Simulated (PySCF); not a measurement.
Gas-phase reaction: 2 SnH2Cl2 + Cl2 ⇌ 2 SnCl3 + 2 H2

Method: PySCF energies plus ideal-gas RRHO corrections (1 bar). † marks an energy on the PBE0/def2-TZVP geometry and frequencies. MP2 and CCSD(T) freeze the core. Open shells (unrestricted): SnCl3 (multiplicity 2); the rest are closed-shell singlets. Sn: scalar-relativistic def2 core potential, no spin-orbit coupling. SnH2Cl2, SnCl3: computed as isolated molecules; such fragments, hydroxides, amides, oligomers or adducts are transient or little studied in the gas. MP2 isn't extrapolated to the basis-set limit; its ΔH°(298 K) is -188.4 kJ in def2-SVP and -176.6 kJ in def2-TZVPP. CCSD(T) isn't extrapolated to the basis-set limit. The harmonic model lacks anharmonicity and excited electronic states, which grow with temperature; levels with a mode under 35 cm⁻¹ are left out. Soft modes under 120 cm⁻¹ make the harmonic entropy rough for SnH2Cl2, SnCl3.

ΔH° and ΔS° at 298 K: CCSD(T)/def2-SVP† -168 kJ, 111 J/K; M06-2X/def2-TZVP† -223 kJ, 111 J/K; MP2/def2-SVP† -188 kJ, 111 J/K; PBE/def2-TZVP† -198 kJ, 111 J/K; r2SCAN/def2-TZVP† -210 kJ, 111 J/K; LDA/def2-TZVP† -145 kJ, 111 J/K.

Question: With the heat capacities included, give log10 K (1 bar) at 500, 800, 1200, 1400, 2000 K from CCSD(T)/def2-SVP†, M06-2X/def2-TZVP†, MP2/def2-SVP†, PBE/def2-TZVP†, r2SCAN/def2-TZVP†, LDA/def2-TZVP†.

Answer: 
| T (K) | CCSD(T)/def2-SVP† | M06-2X/def2-TZVP† | MP2/def2-SVP† | PBE/def2-TZVP† | r2SCAN/def2-TZVP† | LDA/def2-TZVP† |
|---|---|---|---|---|---|---|
| 500 | 23.5 | 29.3 | 25.7 | 26.7 | 27.9 | 21.2 |
| 800 | 17.2 | 20.7 | 18.5 | 19.1 | 19.9 | 15.7 |
| 1200 | 13.6 | 16.0 | 14.5 | 14.9 | 15.5 | 12.6 |
| 1400 | 12.6 | 14.6 | 13.3 | 13.7 | 14.2 | 11.7 |
| 2000 | 10.7 | 12.1 | 11.2 | 11.4 | 11.8 | 10.1 |
